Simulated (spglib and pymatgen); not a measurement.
**Dy₈Ga₃Co in P6₃mc**

```cif
data_Co2Dy16Ga6
_chemical_formula_sum 'Dy16 Ga6 Co2'
_space_group_name_H-M_alt 'P63mc'
_space_group_IT_number 186
_space_group_name_Hall 'P 6c -2c'
_cell_length_a 10.02619
_cell_length_b 10.02619
_cell_length_c 6.91805
_cell_angle_alpha 90.000
_cell_angle_beta 90.000
_cell_angle_gamma 120.000
loop_
_atom_site_label
_atom_site_type_symbol
_atom_site_symmetry_multiplicity
_atom_site_Wyckoff_symbol
_atom_site_fract_x
_atom_site_fract_y
_atom_site_fract_z
_atom_site_occupancy
Dy1 Dy 6 c 0.34532 0.17266 0.01037 1
Dy2 Dy 2 b 0.66667 0.33333 0.32761 1
Dy3 Dy 6 c 0.07321 0.53661 0.20738 1
Dy4 Dy 2 a 0.00000 0.00000 0.23143 1
Ga1 Ga 6 c 0.32678 0.16339 0.46021 1
Co1 Co 2 b 0.33333 0.66667 0.44448 1
```

**Question.** Decompose the zone-centre vibrations into irreducible representations and say which are IR or Raman active.

**Answer.** Point group 6mm, 24 atoms in the primitive cell, 72 modes. Γ = 9A1 + 3A2 + 9B1 + 3B2 + 12E1 + 12E2. Acoustic: A1 + E1. IR active: 8A1 + 11E1. Raman active: 8A1 + 11E1 + 12E2. Silent: 3A2 + 9B1 + 3B2. (Labels as in phonopy's character tables, standard setting.)

**Question.** State what symmetry allows for the dielectric, piezoelectric and elastic tensors.

**Answer.** 
```
Property                                                                                Value
------------------------  -------------------------------------------------------------------
Point group                                                                               6mm
Centre of inversion                                                                        no
Chiral (Sohncke) group                                                                     no
Spontaneous polarisation                                                allowed, components z
Dielectric tensor                                       2 independent; non-zero ε11, ε22, ε33
Piezoelectric tensor                          3 independent; non-zero d15, d24, d31, d32, d33
Elastic tensor            5 independent; non-zero C11, C12, C13, C22, C23, C33, C44, C55, C66
```

(Cartesian frame: a along x, b in the xy plane; Voigt indices.)

Coordinates from mp-1191058 of the Materials Project (computed, not measured). Worked out with spglib and pymatgen to 0.01 Å.
